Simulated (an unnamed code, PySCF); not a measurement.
Isomers of C2H8BN: 1 is CB(C)N, 2 is BN(C)C; one conformer of each (the lowest of an xTB search), B3LYP-D3(BJ)/def2-TZVP minima.
Isomer 1 (charge 0, multiplicity 1, Z-matrix in Å and degrees):
```
B
N 1 1.4003
H 2 1.0067 1 123.22
H 2 1.0067 3 113.56 1 179.99
C 1 1.5804 2 119.63 3 0.00
H 5 1.0930 1 114.13 2 0.00
H 5 1.0948 6 107.64 1 123.25
H 5 1.0948 6 107.64 7 113.50
C 1 1.5804 2 119.63 3 180.00
H 9 1.0930 1 114.13 2 0.02
H 9 1.0948 10 107.64 1 -123.25
H 9 1.0948 10 107.64 11 -113.50
```
Isomer 2 (charge 0, multiplicity 1):
```json
[
 {"atom": "B", "x (Å)": "-0.5769", "y (Å)": "1.4763", "z (Å)": "-0.2756"},
 {"atom": "N", "x (Å)": "-0.0722", "y (Å)": "0.1848", "z (Å)": "-0.2780"},
 {"atom": "C", "x (Å)": "1.2741", "y (Å)": "-0.1497", "z (Å)": "-0.7155"},
 {"atom": "C", "x (Å)": "-0.8345", "y (Å)": "-0.9753", "z (Å)": "0.1567"},
 {"atom": "H", "x (Å)": "0.1184", "y (Å)": "2.3711", "z (Å)": "-0.6495"},
 {"atom": "H", "x (Å)": "-1.6941", "y (Å)": "1.6615", "z (Å)": "0.1003"},
 {"atom": "H", "x (Å)": "1.7951", "y (Å)": "0.7516", "z (Å)": "-1.0280"},
 {"atom": "H", "x (Å)": "1.8390", "y (Å)": "-0.6228", "z (Å)": "0.0945"},
 {"atom": "H", "x (Å)": "1.2459", "y (Å)": "-0.8520", "z (Å)": "-1.5551"},
 {"atom": "H", "x (Å)": "-0.9301", "y (Å)": "-1.7033", "z (Å)": "-0.6556"},
 {"atom": "H", "x (Å)": "-1.8282", "y (Å)": "-0.6670", "z (Å)": "0.4715"},
 {"atom": "H", "x (Å)": "-0.3366", "y (Å)": "-1.4752", "z (Å)": "0.9940"}
]
```

No zero-point or thermal terms.

Frozen-core correlation.

Run with the unnamed code (Gaussian basis) for Hartree–Fock, density functionals and correlated methods; PySCF for the dispersion terms.

Question: Give the electronic energy of isomer 2 less that of isomer 1 at the level revPBE-D4/def2-TZVPP.

Answer: 32.0 kcal/mol

The unnamed code is an electronic-structure program.
